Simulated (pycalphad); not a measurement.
Effect of Li content in Mg-Li-Al

Source of the numbers: pycalphad with the COST 507 light-alloy database (1999); pressure 1 atm. These are 1990s assessments: newer ones move some temperatures and phases. Amounts are mole fractions of atoms. Diffusion is slow at the low end, where real alloys seldom reach equilibrium.

```tsv
alloy	liquidus (°C)	first solid	solidus (°C)	phases at 217 °C
Mg-0.392Li-0.269Al (wt.%)	646	hcp	642	hcp 1.00
Mg-1.197Li-0.2743Al (wt.%)	___	hcp	___	hcp 1.00
Mg-1.613Li-0.2771Al (wt.%)	637	hcp	630	hcp 1.00
Mg-3.361Li-0.2888Al (wt.%)	625	hcp	612	hcp 1.00
```

Problem. Some entries are withheld; supply them.

Solution. 
- Mg-1.197Li-0.2743Al (wt.%), liquidus (°C): 640
- Mg-1.197Li-0.2743Al (wt.%), solidus (°C): 634
